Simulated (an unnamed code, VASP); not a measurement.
**Cross-check of AlSbPt6 between VASP and the unnamed code**

One calculation is typed for both programs; each brings its own data sets and cutoff. How far apart do they land? The cell is invented: As first built, before any earlier steps moved the atoms (in the runner's words): it takes the AlPt3 structure with some of its atoms replaced by other elements, volume scaled by an estimate. It may not be a known or stable phase. The cell is taken from a series of VASP runs on this material, whose earlier steps may have relaxed, scaled or displaced it; both programs get it as it stands.

Method: plane waves, with VASP 6.6.1 beside it; single point at r2SCAN, in the unnamed code.

## (1) Starting point

Symmetry: P4/mmm, No. 123, tetragonal system. Conventional cell: a = 5.668 Å, b = 5.668 Å, c = 3.991 Å, α = 90.00°, β = 90.00°, γ = 90.00°. Nearest to Pt lie 8 Pt at 2.73 to 2.93 Å and 2 Al at 2.78 Å and 2 Sb at 2.88 Å. Pt has 8 Pt at 2.83 Å and 2 Sb at 2.83 Å and 2 Al at 2.83 Å nearest. Sb has 12 Pt at 2.83 to 2.88 Å nearest. Nearest to Al lie 12 Pt at 2.78 to 2.83 Å. As first built, before any earlier steps moved the atoms (in the runner's words): sites of the AlPt3 structure (space group 221) filled with other elements, volume scaled by an estimate. Farther neighbours are not listed.

## (2) VASP: single point, r2SCAN

With cell and atoms fixed, the geometry can't cause a difference; cores, projectors, grids and the points listed under the comparison can.

Lines of VASP's logs that name or quote its potential files are left out.

INCAR reads:

```
SYSTEM = AlSbPt6
PREC = Accurate
ENCUT = 400
EDIFF = 1E-06
NELM = 100
ISMEAR = 0
SIGMA = 0.1
LREAL = .FALSE.
ALGO = Normal
METAGGA = R2SCAN
LASPH = .TRUE.
NBANDS = 42
LORBIT = 11
LWAVE = .FALSE.
LCHARG = .FALSE.
KPAR = 8
ISIF = 2
```

POSCAR reads:

```
AlSbPt6
1.0
    5.6679388831      0.0000000000      0.0000000000
    0.0000000000      5.6679388831      0.0000000000
    0.0000000000      0.0000000000      3.9913207926
Pt Sb Al
6 1 1
Direct
    0.7411068907      0.7411068907      0.5000000000
    0.2588931093      0.2588931093      0.5000000000
    0.0000000000      0.5000000000      0.0000000000
    0.5000000000      0.0000000000      0.0000000000
    0.7411068907      0.2588931093      0.5000000000
    0.2588931093      0.7411068907      0.5000000000
    0.0000000000      0.0000000000      0.0000000000
    0.5000000000      0.5000000000      0.0000000000
```

KPOINTS reads:

```
Automatic mesh
0
Gamma
4 4 6
0 0 0
```

The projector-augmented-wave data sets are Pt, Sb and Al (PBE family, release 64).

On the command line:

```
> mpirun -np 8 vasp_std
```

Numbers of over 12 decimals in the logs are rounded to 6 here.

What it wrote:

```text
[banner, memory and clock lines left out]
running    8 mpi-ranks, on    1 nodes
 distrk:  each k-point on    1 cores,    8 groups
 distr:  one band on    1 cores,    1 groups

 POSCAR found type information on POSCAR PtSbAl
 POSCAR found :  3 types and       8 ions
|                                                                             |
|           W    W    AA    RRRRR   N    N  II  N    N   GGGG   !!!           |
|           W    W   A  A   R    R  NN   N  II  NN   N  G    G  !!!           |
|           W    W  A    A  R    R  N N  N  II  N N  N  G       !!!           |
|           W WW W  AAAAAA  RRRRR   N  N N  II  N  N N  G  GGG   !            |
|           WW  WW  A    A  R   R   N   NN  II  N   NN  G    G                |
|           W    W  A    A  R    R  N    N  II  N    N   GGGG   !!!           |
|                                                                             |
|     For optimal performance we recommend to set                             |
|       NCORE = 2 up to number-of-cores-per-socket                            |
|     NCORE specifies how many cores store one orbital (NPAR=cpu/NCORE).      |
|     This setting can greatly improve the performance of VASP for DFT.       |
|     The default, NCORE=1 might be grossly inefficient on modern             |
|     multi-core architectures or massively parallel machines. Do your        |
|     Unfortunately you need to use the default for GW and RPA                |
|     calculations (for HF NCORE is supported but not extensively tested      |
|     yet).                                                                   |
|                                                                             |

|                                                                             |
|               ----> ADVICE to this user running VASP <----                  |
|                                                                             |
|     You enforced a specific xc type in the INCAR file but a different       |
|     [... a line on the potential file left out ...]
|     I HOPE YOU KNOW WHAT YOU ARE DOING!                                     |
|                                                                             |

 LDA part: xc-table for (None), standard interpolation
 POSCAR, INCAR and KPOINTS ok, starting setup
 FFT: planning ... GRIDC
 FFT: planning ... GRID_SOFT
 FFT: planning ... GRID
 WAVECAR not read
 entering main loop
       N       E                     dE             d eps       ncg     rms          rms(c)
DAV:   1     0.423510142075E+02    0.42351E+02   -0.28699E+04  2024   0.125E+03
DAV:   2    -0.349153335237E+03   -0.39150E+03   -0.37265E+03  2272   0.286E+02
DAV:   3    -0.365180650413E+03   -0.16027E+02   -0.15597E+02  2366   0.541E+01
DAV:   4    -0.365478177696E+03   -0.29753E+00   -0.29663E+00  2296   0.772E+00
DAV:   5    -0.365484923091E+03   -0.67454E-02   -0.67414E-02  2410   0.114E+00    0.263E+01
DAV:   6    -0.345144620139E+03    0.20340E+02   -0.14001E+01  2232   0.210E+01    0.135E+01
DAV:   7    -0.345095176782E+03    0.49443E-01   -0.79581E-01  2314   0.457E+00    0.661E+00
DAV:   8    -0.345086904972E+03    0.82718E-02   -0.10866E-01  2158   0.202E+00    0.117E+00
DAV:   9    -0.345083563333E+03    0.33416E-02   -0.24246E-02  2264   0.119E+00    0.555E-01
DAV:  10    -0.345083279967E+03    0.28337E-03   -0.56264E-03  2232   0.591E-01    0.265E-01
DAV:  11    -0.345083489334E+03   -0.20937E-03   -0.59817E-04  2284   0.162E-01    0.810E-02
DAV:  12    -0.345083502975E+03   -0.13642E-04   -0.95158E-05  2186   0.550E-02    0.206E-02
DAV:  13    -0.345083500381E+03    0.25949E-05   -0.90264E-06  2254   0.224E-02    0.759E-03
DAV:  14    -0.345083499936E+03    0.44449E-06   -0.12825E-06  1184   0.702E-03
   1 F= -.34508350E+03 E0= -.34507692E+03  d E =-.131636E-01
```

Hardware: 8 MPI ranks of AMD EPYC 7R43 (Zen 3), shared host.

Parts of OUTCAR (step 2):

```text
ion  position               nearest neighbor table
   1  0.741  0.741  0.500-   5 2.73   6 2.73   8 2.78   8 2.78   3 2.83   3 2.83   4 2.83   4 2.83
                             7 2.88   7 2.88   6 2.93   5 2.93
   2  0.259  0.259  0.500-   5 2.73   6 2.73   8 2.78   8 2.78   3 2.83   3 2.83   4 2.83   4 2.83
                             7 2.88   7 2.88   6 2.93   5 2.93
   3  0.000  0.500  0.000-   1 2.83   2 2.83   5 2.83   6 2.83   1 2.83   2 2.83   5 2.83   6 2.83
                             7 2.83   8 2.83   7 2.83   8 2.83
   4  0.500  0.000  0.000-   1 2.83   2 2.83   5 2.83   6 2.83   1 2.83   2 2.83   5 2.83   6 2.83
                             7 2.83   8 2.83   8 2.83   7 2.83
   5  0.741  0.259  0.500-   1 2.73   2 2.73   8 2.78   8 2.78   3 2.83   3 2.83   4 2.83   4 2.83
                             7 2.88   7 2.88   2 2.93   1 2.93
   6  0.259  0.741  0.500-   1 2.73   2 2.73   8 2.78   8 2.78   3 2.83   3 2.83   4 2.83   4 2.83
                             7 2.88   7 2.88   2 2.93   1 2.93
   7  0.000  0.000  0.000-   3 2.83   4 2.83   3 2.83   4 2.83   5 2.88   6 2.88   1 2.88   2 2.88
                             5 2.88   6 2.88   1 2.88   2 2.88
   8  0.500  0.500  0.000-   1 2.78   2 2.78   5 2.78   6 2.78   1 2.78   2 2.78   5 2.78   6 2.78
                             3 2.83   4 2.83   4 2.83   3 2.83

  LATTYP: Found a simple tetragonal cell.
 ALAT       =     5.6679388831
 C/A-ratio  =     0.7041926307

 Subroutine GETGRP returns: Found 16 space group operations
 (whereof 16 operations were pure point group operations)

The static configuration has the point symmetry D_4h.

 Found     24 irreducible k-points:

   k-points           NKPTS =     24   k-points in BZ     NKDIM =     24   number of bands    NBANDS=     42

   dimension x,y,z NGX =    40 NGY =   40 NGZ =   28
   dimension x,y,z NGXF=    80 NGYF=   80 NGZF=   56

   ENCUT  =  400.0 eV  29.40 Ry    5.42 a.u.   9.24  9.24  6.51*2*pi/ulx,y,z

   NELECT =      68.0000    total number of electrons

 k-points in reciprocal lattice and weights: Automatic mesh
   0.00000000  0.00000000  0.00000000       0.010
   0.25000000  0.00000000  0.00000000       0.042
   0.50000000  0.00000000  0.00000000       0.021
   0.25000000  0.25000000  0.00000000       0.042
   0.50000000  0.25000000  0.00000000       0.042
   0.50000000  0.50000000  0.00000000       0.010
   0.00000000  0.00000000  0.16666667       0.021
   0.25000000  0.00000000  0.16666667       0.083
   0.50000000  0.00000000  0.16666667       0.042
[...]
0.50000000  0.25000000  0.50000000       0.042
   0.50000000  0.50000000  0.50000000       0.010

 average (electrostatic) potential at core
       1 -68.5442       2 -68.5442       3 -68.5214       4 -68.5214       5 -68.5442
       6 -68.5442       7 -88.3051       8 -73.1074

 E-fermi :  10.9050

 k-point     1 :       0.0000    0.0000    0.0000
  band No.  band energies     occupation
    ...
     29       9.4561      2.00000
     30       9.4671      2.00000
     31       9.5388      2.00000
     32       9.5498      2.00000
     33      10.4606      2.00000
     34      11.0530      0.03631
     35      11.0674      0.02163
     36      11.0674      0.02163
     37      11.9450      0.00000
     38      11.9450      0.00000
    ...

 k-point     2 :       0.2500    0.0000    0.0000
  band No.  band energies     occupation
    ...
     30       9.5089      2.00000
     31       9.5094      2.00000
     32       9.8044      2.00000
     33      10.1198      2.00000
     34      10.8607      1.46895
     35      11.1677      0.00020
     36      11.6292      0.00000
     37      11.9883      0.00000
     38      11.9987      0.00000
     39      14.4988      0.00000
    ...

 k-point     3 :       0.5000    0.0000    0.0000
  band No.  band energies     occupation
    ...
     30       9.4012      2.00000
     31       9.5702      2.00000
     32       9.8509      2.00000
     33      10.2612      2.00000
     34      10.3118      2.00000
     35      11.3150      0.00000
     36      12.0396      0.00000
     37      12.7067      0.00000
     38      13.5533      0.00000
     39      13.9470      0.00000
    ...

  Total       -3.8687229     -3.8687229     -3.8112269      0.0000000      0.0000000      0.0000000
  in kB      -48.3405132    -48.3405132    -47.6220877      0.0000000      0.0000000      0.0000000
  external PRESSURE =     -48.1010380 kB  Pullay stress =       0.0000000 kB

  energy-cutoff  :      400.00
  volume of cell :      128.22
      direct lattice vectors                 reciprocal lattice vectors
     5.667938883  0.000000000  0.000000000     0.176430978  0.000000000  0.000000000
     0.000000000  5.667938883  0.000000000     0.000000000  0.176430978  0.000000000
     0.000000000  0.000000000  3.991320793     0.000000000  0.000000000  0.250543630

 POSITION                                       TOTAL-FORCE (eV/Angst)
 -----------------------------------------------------------------------------------
      4.20055      4.20055      1.99566         0.051573      0.051573     -0.000000
      1.46739      1.46739      1.99566        -0.051573     -0.051573      0.000000
      0.00000      2.83397      0.00000         0.000000     -0.000000      0.000000
      2.83397      0.00000      0.00000         0.000000     -0.000000      0.000000
      4.20055      1.46739      1.99566         0.051573     -0.051573     -0.000000
      1.46739      4.20055      1.99566        -0.051573      0.051573      0.000000
      0.00000      0.00000      0.00000         0.000000     -0.000000      0.000000
      2.83397      2.83397      0.00000         0.000000     -0.000000      0.000000
 -----------------------------------------------------------------------------------
    total drift:                                0.000000      0.000000      0.000000

  FREE ENERGIE OF THE ION-ELECTRON SYSTEM (eV)
  ---------------------------------------------------
  free  energy   TOTEN  =      -345.0834999361 eV

  energy  without entropy=     -345.0703362911  energy(sigma->0) =     -345.07691811

 total charge
# of ion       s       p       d       tot
------------------------------------------
    1        0.616   0.558   8.141   9.314
    2        0.616   0.558   8.141   9.314
    3        0.609   0.554   8.146   9.309
    4        0.609   0.554   8.146   9.309
    5        0.616   0.558   8.141   9.314
    6        0.616   0.558   8.141   9.314
    7        1.092   1.045   0.129   2.265
    8        0.362   0.309   0.000   0.671
--------------------------------------------------
tot          5.135   4.692  48.982  58.810

[... 3 further parts left out ...]
```

The run ends at a pressure of -4.81 GPa, with forces up to 0.073 eV/Å.

(Continued in part 2 of 2.)

[Lines on the potential files, build, host, timing and source positions are cut from VASP's logs without a mark.]

[Logs are printed without paths, hosts, clocks, repeated set-up lines and the standing remarks that a program may print on its own settings, such as how far it seeks lower states.]

[Hosts, paths, dates, database ids (printed as entryN), source tags and the programs' standing remarks are cut or masked in the printed files.]
